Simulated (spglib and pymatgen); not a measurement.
A powder of Ga(MoS₂)₄ is cubic.

Simulated powder pattern, Co Kα, λ = 1.79026 Å (kinematic, ideal powder, no thermal factors, no anomalous dispersion; the 18 strongest lines at most, above 1 %, up to 2θ = 90°):

```tsv
2θ (°)	I/Imax (%)
18.15	92
20.98	42
29.84	19
35.15	100
36.77	9.4
42.71	87
46.76	42
52.98	43
56.47	80
62.00	77
65.18	1.9
66.22	9.3
73.31	4.8
78.21	12
81.11	18
82.07	11
85.89	21
88.74	25
```

**Question.** Index the lines and give the lattice centring and cell parameters.

**Answer.** With 1/d² = (h² + k² + l²)/a², the values of sin²θ stand in the ratios 3 : 4 : 8 : 11 : 12 : 16 : 19 : 24 : 27 : 32 : 35 : 36 : 43 : 48 : 51 : 52 : 56 : 59. Centring F, a = b = c = 9.832 Å, α = β = γ = 90.00°. Lines: 18.15° (111), 20.98° (200), 29.84° (220), 35.15° (311), 36.77° (222), 42.71° (400), 46.76° (331), 52.98° (422), 56.47° (511)+(333), 62.00° (440), 65.18° (531), 66.22° (442)+(600), 73.31° (533), 78.21° (444), 81.11° (551)+(711), 82.07° (640), 85.89° (642), 88.74° (731)+(553). The structure behind the pattern has space group F-43m (No. 216); the lines alone need not fix it.

Structure: Materials Project mp-2885, relaxed with DFT. (spglib and pymatgen; tolerance 0.01 Å.)
